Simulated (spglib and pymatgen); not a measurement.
Zr4Rh2N structure problem

Space group Fd-3m, origin choice 1 (No. 227); a = b = c = 12.3973 Å, α = β = γ = 90.00°

| atom | site | symmetry | x | y | z |
|---|---|---|---|---|---|
| Zr | 16c | .-3m | 0.1250 | 0.1250 | 0.1250 |
| Zr | 48f | 2.mm | 0.0000 | 0.0000 | 0.3171 |
| Rh | 32e | .3m | 0.9087 | 0.9087 | 0.9087 |
| N | 16d | .-3m | 0.6250 | 0.6250 | 0.6250 |

Primitive lattice vectors (Å):
```
0.0000  6.1986  6.1986
6.1986  0.0000  6.1986
6.1986  6.1986  0.0000
```

Compute the reciprocal basis b1, b2, b3 (a_i·b_j = 2π δ_ij).

rows in 1/Å:
```
-0.5068   0.5068   0.5068
 0.5068  -0.5068   0.5068
 0.5068   0.5068  -0.5068
```

Zone volume 0.5207 Å⁻³.

Reduce the Γ-centred 5×5×5 Monkhorst–Pack mesh by symmetry and time reversal: how many points are left?

10 of 125.

Give a standard band path and its points in this reciprocal basis.

One answer among several that fit: the path of Hinuma et al. (seekpath, lattice type cF2): Γ–X, X–U, K–Γ, Γ–L, L–W, W–X.

```
point      k1      k2      k3
-----  ------  ------  ------
Γ      0.0000  0.0000  0.0000
X      0.5000  0.0000  0.5000
U      0.6250  0.2500  0.6250
K      0.3750  0.3750  0.7500
L      0.5000  0.5000  0.5000
W      0.5000  0.2500  0.7500
```

Coordinates from mp-1194108 of the Materials Project (computed, not measured). (spglib and pymatgen; tolerance 0.01 Å.)
